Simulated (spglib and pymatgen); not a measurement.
## LaHg₂ structure problem

An unreduced description of a crystal follows.

```cif
data_Hg2La
_chemical_formula_sum 'Hg2 La1'
_space_group_name_H-M_alt 'P 1'
_space_group_IT_number 1
_cell_length_a 6.18856
_cell_length_b 5.06482
_cell_length_c 5.06482
_cell_angle_alpha 60.000
_cell_angle_beta 114.155
_cell_angle_gamma 144.927
loop_
_space_group_symop_operation_xyz
  'x, y, z'
loop_
_atom_site_label
_atom_site_type_symbol
_atom_site_fract_x
_atom_site_fract_y
_atom_site_fract_z
_atom_site_occupancy
Hg1 Hg 0.06033 0.28945 0.99210 1
Hg2 Hg 0.06033 0.62278 0.32543 1
La1 La 0.56033 0.45611 0.65877 1
```

Problem. Determine the space group and list the independent atoms.

Solution. Hexagonal, point group 6/mmm, Pearson symbol hP3; the primitive cell holds 3 atoms. Sites, in one of the equivalent choices of origin:

Space group P6/mmm (No. 191); a = b = 5.0648 Å, c = 3.5561 Å, α = β = 90.00°, γ = 120.00°

```tsv
atom	site	symmetry	x	y	z
La	1a	6/mmm	0.0000	0.0000	0.0000
Hg	2d	-6m2	0.3333	0.6667	0.5000
```

Structure: Materials Project mp-11463, relaxed with DFT. Analysis: spglib and pymatgen, 0.01 Å.
